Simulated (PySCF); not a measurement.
Gas-phase reaction: B₂H₆ + BCl₃ ⇌ 3 BCl + 6 H

Energies from PySCF, thermal terms from the rigid-rotor harmonic-oscillator model, ideal gas at 1 bar. † marks an energy on the PBE0/def2-TZVP geometry and frequencies; other levels use their own. CCSD(T) freezes the core. Open shells (unrestricted): H (multiplicity 2); the rest are closed-shell singlets. B3LYP is the form with VWN-RPA correlation. CCSD(T) isn't extrapolated to the basis-set limit; its ΔH°(298 K) is 2124.0 kJ in def2-SVP and 2176.8 kJ in def2-TZVPP. The harmonic model lacks anharmonicity and excited electronic states, which grow with temperature; levels with a mode under 35 cm⁻¹ are left out.

```tsv
level	ΔE electronic, kJ	ΔH°(298 K), kJ	ΔS°(298 K), J/K	ΔG°(2000 K), kJ
B3LYP/def2-TZVP†	2365	2233	806	507
BLYP/def2-TZVP†	2304	2172	806	446
CCSD(T)/def2-SVP†	2256	2124	806	398
M06-2X/def2-TZVP†	2364	2231	806	505
PBE0/def2-SVP†	2395	2263	806	537
PBE0/def2-TZVP	2377	2244	806	518
ωB97X-V/def2-TZVP†	2383	2250	806	524
```
ΔH° is lowest at CCSD(T)/def2-SVP† and highest at PBE0/def2-SVP†. No reference value is set beside these.
